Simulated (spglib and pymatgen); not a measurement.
# Ba5P4: one structure

```cif
data_Ba20P16
_chemical_formula_sum 'Ba20 P16'
_space_group_name_H-M_alt 'Pnma'
_space_group_IT_number 62
_space_group_name_Hall '-P 2ac 2n'
_cell_length_a 8.43000
_cell_length_b 16.72311
_cell_length_c 8.51581
_cell_angle_alpha 90.000
_cell_angle_beta 90.000
_cell_angle_gamma 90.000
loop_
_atom_site_label
_atom_site_type_symbol
_atom_site_symmetry_multiplicity
_atom_site_Wyckoff_symbol
_atom_site_fract_x
_atom_site_fract_y
_atom_site_fract_z
_atom_site_occupancy
Ba1 Ba 4 c 0.24556 0.25000 0.50394 1
Ba2 Ba 8 d 0.07242 0.10212 0.16696 1
Ba3 Ba 8 d 0.09157 0.60315 0.34177 1
P1 P 4 c 0.14612 0.25000 0.91159 1
P2 P 4 c 0.33972 0.25000 0.10102 1
P3 P 8 d 0.24601 0.05278 0.50738 1
```

Question: List the strongest reflections for Cu Kα radiation (λ = 1.54184 Å).

Answer: Simulated powder pattern, Cu Kα, λ = 1.54184 Å (kinematic, ideal powder, no thermal factors, no anomalous dispersion; the 30 strongest lines at most, above 1 %, up to 2θ = 90°):

```tsv
2θ (°)	I/Imax (%)	hkl
21.25	16	(040)
21.78	28	(131)
23.45	14	(022)
23.55	57	(201)
23.64	15	(220)
24.01	39	(112)
25.88	14	(221)
28.42	100	(132)
29.83	28	(202)
29.95	35	(042)
30.11	40	(240)
30.61	13	(151)
31.93	55	(241)
32.11	40	(060)
33.75	37	(113)
34.02	39	(311)
40.21	15	(261)
44.21	10	(114)
44.28	14	(401)
44.40	11	(262)
44.81	23	(172)
46.94	15	(134)+(163)
47.95	9.0	(044)
48.42	42	(333)
49.61	11	(441)
51.13	14	(173)
51.33	15	(371)
59.15	11	(174)
60.42	12	(373)
60.55	11	(2 10 1)
```

Structure: Materials Project mp-17566, relaxed with DFT. (spglib and pymatgen; tolerance 0.01 Å.)
